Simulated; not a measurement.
In doubt: masses and optical values from hybrid runs of this build are listed as unsure (in some of the runs), which bears on the screening that GW takes from such a start.

The crystal is HfSi2N4 (monolayer).

The cell holds 7 atoms: 1 Hf, 4 N and 2 Si. Its edges and angles: a = 3.045 Å, b = 3.045 Å, c = 37.000 Å, α = 90.0°, β = 90.0°, γ = 120.0°. Vacuum lies along c.

```xyz
7
Lattice="3.0454 0.0000 0.0000 -1.5227 2.6374 0.0000 0.0000 0.0000 37.0000" Properties=species:S:1:pos:R:3
Hf    0.0000    0.0000   18.5000
N     0.0000    1.7583   19.7253
N     1.5227    0.8791   17.2747
Si    0.0000    1.7583   21.4766
Si    1.5227    0.8791   15.5234
N     1.5227    0.8791   21.9541
N     0.0000    1.7583   15.0459
```

The structure was relaxed with PBE. The runs that relaxed it are not among those shown. Spin-orbit coupling is left out unless a run names it.

Gaps computed with an electronic-structure code without a self-energy: HSE06 2.15 eV, r2SCAN 1.51 eV and PBE0 2.87 eV.

**Question.** Estimate the G0W0@HSE06 gap with 6×6×1 mesh, 164 empty bands, screening to 39 eV, PAW set soft_1 files.

About 2.59 eV: on its mesh the run moves the gap from 2.15 eV by +0.44 eV. Among the scalar-relativistic levels given, PBE0 is nearest (+0.28 eV). Bands and cutoff are finite, so the gap is not at the basis limit. The miss can reach some tenths of an eV and take either sign; the mesh is an error of its own. Mesh or cutoff lie under what a gap needs, so these runs test behaviour and cost; their gaps are not to be quoted. The mesh in the plane is coarse for a sheet; gap and any exciton binding can still move on denser ones. The many-body steps are scalar-relativistic: spin-orbit coupling is not in them.

Measured cost of this study's runs, whether or not they are used above (HfSi2N4, 7 atoms), all on 4 threads of Arm Neoverse V2, shared host:

| run | level | k-mesh | cutoff | empty bands | screening cutoff | frequencies | wall time |
| --- | --- | --- | --- | --- | --- | --- | --- |
| SCF and bands | HSE06 | 6×6×1 | 420 eV | – | – | – | 53 s |
| SCF and bands | r2SCAN | 9×9×1 | 500 eV | – | – | – | 5.7 s |
| G0W0 | HSE06 | 6×6×1 | 420 eV | 164 | 39 eV | contour deformation | 2.6 min |
| SCF and bands | PBE0 | 6×6×1 | 420 eV | – | – | – | 53 s |

[Paths, hosts, dates, memory and timing lines, banners, echoed tables and standing remarks are left out of the program output.]

[Logs are printed without paths, hosts, clocks, repeated set-up lines and the standing remarks that a program may print on its own settings, such as how far it seeks lower states.]

[Runs of the session that timed out or met a known fault of the program may be left out.]

[Cells called generated may have been cut or substituted from an entry of the Crystallography Open Database or the Materials Project.]

[Hosts, paths, dates, database ids (printed as entryN), source tags and the programs' standing remarks are cut or masked in the printed files.]
